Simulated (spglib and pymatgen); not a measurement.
Space group Immm (No. 71); a = 4.837 Å, b = 13.359 Å, c = 18.498 Å, α = 90.00°, β = 90.00°, γ = 90.00°

| atom | site | symmetry | x | y | z |
|---|---|---|---|---|---|
| Sr | 4i | mm2 | 0.0000 | 0.0000 | 0.1563 |
| Sr | 4g | m2m | 0.0000 | 0.1871 | 0.0000 |
| Sr | 8l | m.. | 0.0000 | 0.3370 | 0.1932 |
| Sr | 2b | mmm | 0.5000 | 0.0000 | 0.0000 |
| Sr | 2d | mmm | 0.0000 | 0.5000 | 0.0000 |
| Al | 8l | m.. | 0.0000 | 0.1574 | 0.4294 |
| Si | 8l | m.. | 0.0000 | 0.3218 | 0.3682 |
| Si | 4i | mm2 | 0.0000 | 0.0000 | 0.3544 |
| O | 2a | mmm | 0.0000 | 0.0000 | 0.0000 |

Question: Compute the powder pattern for Cu Kα radiation (λ = 1.54184 Å).

Answer: Simulated powder pattern, Cu Kα, λ = 1.54184 Å (kinematic, ideal powder, no thermal factors, no anomalous dispersion; the 30 strongest lines at most, above 1 %, up to 2θ = 90°):

| 2θ (°) | d (Å) | I/Imax (%) | hkl |
|---|---|---|---|
| 8.16 | 10.830 | 5.8 | (011) |
| 18.96 | 4.680 | 9.2 | (101) |
| 24.66 | 3.610 | 27 | (033) |
| 27.22 | 3.276 | 7.7 | (130) |
| 27.51 | 3.243 | 13 | (114) |
| 28.91 | 3.088 | 100 | (132) |
| 28.96 | 3.083 | 22 | (006) |
| 30.42 | 2.939 | 39 | (105) |
| 33.31 | 2.690 | 10 | (125) |
| 33.52 | 2.673 | 35 | (134) |
| 34.60 | 2.592 | 8.3 | (017) |
| 37.18 | 2.418 | 32 | (200) |
| 39.66 | 2.273 | 8.4 | (037) |
| 40.52 | 2.226 | 22 | (060) |
| 45.13 | 2.009 | 11 | (233) |
| 47.80 | 1.903 | 11 | (206) |
| 48.17 | 1.889 | 8.1 | (138) |
| 50.57 | 1.805 | 7.7 | (066) |
| 51.50 | 1.775 | 14 | (165) |
| 51.69 | 1.768 | 5.2 | (217) |
| 53.48 | 1.714 | 7.0 | (1 1 10) |
| 55.44 | 1.657 | 5.6 | (174) |
| 55.49 | 1.656 | 6.2 | (237) |
| 56.15 | 1.638 | 16 | (260) |
| 62.04 | 1.496 | 11 | (332) |
| 62.88 | 1.478 | 4.7 | (305) |
| 64.41 | 1.447 | 7.3 | (266) |
| 64.71 | 1.441 | 5.0 | (334) |
| 66.69 | 1.403 | 6.6 | (192) |
| 74.01 | 1.281 | 5.3 | (1 7 10) |

Coordinates from mp-556496 of the Materials Project (computed, not measured). Analysis: spglib and pymatgen, 0.01 Å.
